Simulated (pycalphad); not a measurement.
Computed with pycalphad from the COST 507 light-alloy database (1999), at 1 atm. The data set is of 1999 and partly superseded. Amounts are mole fractions of atoms. Diffusion is slow at the low end, where real alloys seldom reach equilibrium.

Task: Give the equilibrium state of Zr-39.2Sn (at.%) at 1352 °C.

Result: SN3ZR5, fraction 0.952, with 37.5 Sn at.%; liquid, fraction 0.048, with 72.9 Sn at.%.

Task: Give the equilibrium state of Zr-39.2Sn (at.%) at 227 °C.

Result: SN3ZR5, fraction 0.942, with 37.5 Sn at.%; SN2ZR, fraction 0.058, with 66.7 Sn at.%.

Database names, with the compositions (at.%) that they take in these runs: SN3ZR5: Zr 62 Sn 38; SN2ZR: Sn 67 Zr 33.
